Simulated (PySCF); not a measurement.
Ga(H)(Et)(OH) (C2H7GaO), SMILES [OH][GaH][CH2]C. The structure is a stationary point at B3LYP-D3(BJ)/def2-SVP. The structure was generated by enumeration; whether it is a known compound was not checked. The values are those of a single conformer.

**Question.** Give the equilibrium geometry at B3LYP-D3(BJ)/def2-SVP (PySCF confirms it by a frequency run) as bond lengths and angles, and its point group. (The exact figures need the calculation; the answer reports its results.)

**Answer.** This is not unique; one that fits is point group Cs.
Atoms: Ga1 H2 C3 C4 H5 H6 H7 H8 H9 O10 H11. Bond lengths (Å): Ga1–H2 1.565, Ga1–C3 1.986, Ga1–O10 1.801, C3–C4 1.533, C3–H5 1.105, C3–H6 1.105, C4–H7 1.103, C4–H8 1.103, C4–H9 1.103, O10–H11 0.966. Angles (°): H2–Ga1–C3 130.3, H2–Ga1–O10 112.2, C3–Ga1–O10 117.5, Ga1–C3–C4 114.5, Ga1–C3–H5 107.4, Ga1–C3–H6 107.4, C4–C3–H5 111.0, C4–C3–H6 111.0, H5–C3–H6 105.2, C3–C4–H7 111.8, C3–C4–H8 111.8, C3–C4–H9 112.0, H7–C4–H8 107.1, H7–C4–H9 106.9, H8–C4–H9 106.9, Ga1–O10–H11 114.8.
